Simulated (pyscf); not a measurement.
7 gas-phase steps of one pattern: four-centre exchange on the singlet surface, Ge–O + H–H or H–H + O–Si or H–H + S–Si broken and Ge–H + H–O or H–O + H–Si or H–S + H–Si formed. Optimised with ωB97X-D3(BJ)/def2-SVP in PySCF. Electronic energies in kJ/mol, from the separated reactants; ΔE‡ and ΔE at ωB97M-D3(BJ)/def2-TZVP. Rows were drawn at random from the steps of this pattern with a verified saddle, stable references and no exit in the data more than 5 kcal/mol lower.

| row | step | ΔE | ΔE‡ |
|---|---|---|---|
| 1 | HO–GeH₂–GeH₃ + H₂ -> H₃Ge–GeH₃ + H₂O | -4.0 | 185.1 |
| 2 | HO–SiH(OH)–SH + H₂ → HO–SiH₂–OH + H₂S | +47.0 | 224.3 |
| 3 | O=CH–O–SiH₃ + H₂ -> O=CH–OH + SiH₄ | +54.8 | ? |
| 4 | HO–BH–O–SiH₃ + H₂ -> HO–BH–OH + SiH₄ | +63.3 | 239.3 |
| 5 | HO–Si(OH)(OH)–F + H₂ -> H₂O + HO–SiH(OH)–F | +97.6 | 229.1 |
| 6 | HO–SiH(OH)–F + H₂ -> HO–SiH₂–F + H₂O | +105.2 | 221.2 |
| 7 | HO–SiH₂–O–SiH₂–OH + H₂ → HO–SiH₂–OH + HO–SiH₃ | +109.2 | 229.9 |

Q: Fit ΔE‡ = a + b·ΔE to the other rows and predict row 3.

A: Over the 6 complete rows the means are +69.7 (ΔE) and 221.5 (ΔE‡); least squares gives b = 0.32 and a = 199.2 kJ/mol, with residuals of 11.7 kJ/mol (root mean square; largest 19.8, row 4). For row 3: 199.2 + 0.32 × (+54.8) = 216.7 kJ/mol. The computed barrier is 250.2 kJ/mol, 33.5 over the line. The scatter is large against the spread of the barriers, so the line says little here. Each barrier is that of the saddle found. Elements up to Kr have no core potential and no relativistic terms here.
